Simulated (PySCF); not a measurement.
Gas-phase reaction: 2 GaH₃ + 2 N ⇌ 2 GaNH₂ + H₂

Method: PySCF energies plus ideal-gas RRHO corrections (1 bar). † marks an energy on the PBE0/def2-TZVP geometry and frequencies; other levels use their own. MP2 freezes the core. 6-31G* has spherical d functions here. Open shells (unrestricted): N (multiplicity 4); the rest are closed-shell singlets. Ga: all electrons, no relativistic terms. GaH₃, GaNH₂: computed as isolated molecules; such fragments, hydroxides, amides, oligomers or adducts are transient or little studied in the gas. MP2 isn't extrapolated to the basis-set limit.

HF/6-31G* gives ΔH°(298 K) = -404 kJ.

What do PBE0/def2-SVP†, r2SCAN/def2-TZVP†, MP2/def2-TZVPP† give?

PBE0/def2-SVP†: -1008 kJ; r2SCAN/def2-TZVP†: -995 kJ; MP2/def2-TZVPP†: -1009 kJ. For scale, ΔH°(298 K) is -404 kJ at this level, -1035 kJ at ωB97M-V/def2-TZVP†, and runs from -1797 to -404 kJ over the 20 levels computed († marks an energy on the PBE0/def2-TZVP geometry).
